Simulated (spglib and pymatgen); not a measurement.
**Er₃Os: a form to analyse**

Er3Os: orthorhombic, a = 7.3290 Å, b = 8.9895 Å, c = 6.2372 Å, α = 90.00°, β = 90.00°, γ = 90.00°.

**Question.** Compute d for (-2 3 1) and (1 1 -1) and their interplanar angle.

**Answer.** d(-2 3 1) = 2.174 Å, d(1 1 -1) = 4.200 Å, angle between normals 103.6°; both lie in the zone [-4 -1 -5].

**Question.** Compute d for (-1 2 -1) and (2 -1 1) and their interplanar angle.

**Answer.** d(-1 2 -1) = 3.265 Å, d(2 -1 1) = 2.981 Å, angle between normals 148.6°; both lie in the zone [1 -1 -3].

**Question.** Give the spacings of the planes (-1 2 2) and (0 3 -1) and the angle between them.

**Answer.** d(-1 2 2) = 2.419 Å, d(0 3 -1) = 2.701 Å, angle between normals 81.4°; both lie in the zone [-8 -1 -3].

Coordinates from mp-1188131 of the Materials Project (computed, not measured). Analysis: spglib and pymatgen, 0.01 Å.
